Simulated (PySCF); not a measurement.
Gas-phase reaction: 2 BF3.NH3 + BF + 2 F = 2 NF3 + 3 BH2F

Energies from PySCF (xtb for GFN2), thermal terms from the rigid-rotor harmonic-oscillator model, ideal gas at 1 bar. † marks an energy on the PBE0/def2-TZVP geometry and frequencies; other levels use their own. MP2 and CCSD(T) freeze the core. 6-31G* has spherical d functions here. Open shells (unrestricted): F (multiplicity 2, electronic degeneracy 6); the rest are closed-shell singlets. GFN2 has no spin-polarisation term. Spin-orbit splitting is ignored; it lowers the true energy and changes the entropy of F. B3LYP is the form with VWN-RPA correlation. Adducts (BF3.NH3) have no counterpoise correction, and HF, PBE, BLYP, B3LYP and PBE0 lack dispersion. BF3.NH3, BH2F: computed as isolated molecules; such fragments, hydroxides, amides, oligomers or adducts are transient or little studied in the gas. MP2 isn't extrapolated to the basis-set limit; its ΔH°(298 K) is 1383.4 kJ in def2-SVP and 1315.3 kJ in def2-TZVPP. CCSD(T) isn't extrapolated to the basis-set limit; its ΔH°(298 K) is 1357.6 kJ in def2-SVP and 1301.4 kJ in def2-TZVPP. The harmonic model lacks anharmonicity and excited electronic states, which grow with temperature; levels with a mode under 35 cm⁻¹ are left out. Internal rotation in BF3.NH3 is treated as a harmonic vibration of one conformer, which makes the entropy rough.

```json
[
 {"level": "B3LYP/6-31G*", "ΔE electronic, kJ": "1155", "ΔH°(298 K), kJ": "1104", "ΔS°(298 K), J/K": "64", "ΔG°(1400 K), kJ": "1037"},
 {"level": "B3LYP/def2-TZVP†", "ΔE electronic, kJ": "1235", "ΔH°(298 K), kJ": "1182", "ΔS°(298 K), J/K": "64", "ΔG°(1400 K), kJ": "1116"},
 {"level": "CCSD(T)/def2-SVP†", "ΔE electronic, kJ": "1410", "ΔH°(298 K), kJ": "1358", "ΔS°(298 K), J/K": "64", "ΔG°(1400 K), kJ": "1291"},
 {"level": "GFN2-xTB", "ΔE electronic, kJ": "618", "ΔH°(298 K), kJ": "571", "ΔS°(298 K), J/K": "48", "ΔG°(1400 K), kJ": "526"},
 {"level": "HF/def2-TZVP†", "ΔE electronic, kJ": "1650", "ΔH°(298 K), kJ": "1597", "ΔS°(298 K), J/K": "64", "ΔG°(1400 K), kJ": "1531"},
 {"level": "MP2/def2-SVP†", "ΔE electronic, kJ": "1436", "ΔH°(298 K), kJ": "1383", "ΔS°(298 K), J/K": "64", "ΔG°(1400 K), kJ": "1317"},
 {"level": "MP2/def2-TZVPP†", "ΔE electronic, kJ": "1368", "ΔH°(298 K), kJ": "1315", "ΔS°(298 K), J/K": "64", "ΔG°(1400 K), kJ": "1249"},
 {"level": "r2SCAN/def2-TZVP†", "ΔE electronic, kJ": "1235", "ΔH°(298 K), kJ": "1182", "ΔS°(298 K), J/K": "64", "ΔG°(1400 K), kJ": "1116"}
]
```
ΔH° is lowest at GFN2-xTB and highest at HF/def2-TZVP†. No reference value is set beside these.
